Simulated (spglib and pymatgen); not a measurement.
LaMg2Cu9: a form to analyse

LaMg2Cu9: hexagonal, a = 5.0383 Å, b = 5.0383 Å, c = 16.0407 Å, α = 90.00°, β = 90.00°, γ = 120.00°.

Task: Compute d for (1 -2 3) and (1 3 -2) and their interplanar angle.

Result: d(1 -2 3) = 2.279 Å, d(1 3 -2) = 1.197 Å, angle between normals 135.1°; both lie in the zone [-1 1 1].

Task: Give the spacings of the planes (1 2 -2) and (3 -1 2) and the angle between them.

Result: d(1 2 -2) = 1.615 Å, d(3 -1 2) = 1.615 Å, angle between normals 64.0°; both lie in the zone [2 -8 -7].

Task: Give the spacings of the planes (-1 1 3) and (3 -1 3) and the angle between them.

Result: d(-1 1 3) = 3.381 Å, d(3 -1 3) = 1.576 Å, angle between normals 111.9°; both lie in the zone [3 6 -1].

Coordinates from mp-510643 of the Materials Project (computed, not measured). Worked out with spglib and pymatgen to 0.01 Å.
